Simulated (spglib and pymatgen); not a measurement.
Space group Pnma (No. 62); a = 6.2766 Å, b = 3.6940 Å, c = 7.1465 Å, α = β = γ = 90.00°

| atom | site | symmetry | x | y | z |
|---|---|---|---|---|---|
| Ta | 4c | .m. | 0.0202 | 0.2500 | 0.6687 |
| Co | 4c | .m. | 0.1474 | 0.2500 | 0.0677 |
| As | 4c | .m. | 0.2812 | 0.2500 | 0.3780 |

Task: Generate every atomic position in the conventional cell.

Result: 12 atoms, in fractional coordinates:

```json
[
 {"atom": "Ta", "x": "0.0202", "y": "0.2500", "z": "0.6687"},
 {"atom": "Ta", "x": "0.4798", "y": "0.7500", "z": "0.1687"},
 {"atom": "Ta", "x": "0.5202", "y": "0.2500", "z": "0.8313"},
 {"atom": "Ta", "x": "0.9798", "y": "0.7500", "z": "0.3313"},
 {"atom": "Co", "x": "0.1474", "y": "0.2500", "z": "0.0677"},
 {"atom": "Co", "x": "0.3526", "y": "0.7500", "z": "0.5677"},
 {"atom": "Co", "x": "0.6474", "y": "0.2500", "z": "0.4323"},
 {"atom": "Co", "x": "0.8526", "y": "0.7500", "z": "0.9323"},
 {"atom": "As", "x": "0.2188", "y": "0.7500", "z": "0.8780"},
 {"atom": "As", "x": "0.2812", "y": "0.2500", "z": "0.3780"},
 {"atom": "As", "x": "0.7188", "y": "0.7500", "z": "0.6220"},
 {"atom": "As", "x": "0.7812", "y": "0.2500", "z": "0.1220"}
]
```

Structure: Materials Project mp-1208576, relaxed with DFT. Analysis: spglib and pymatgen, 0.01 Å.
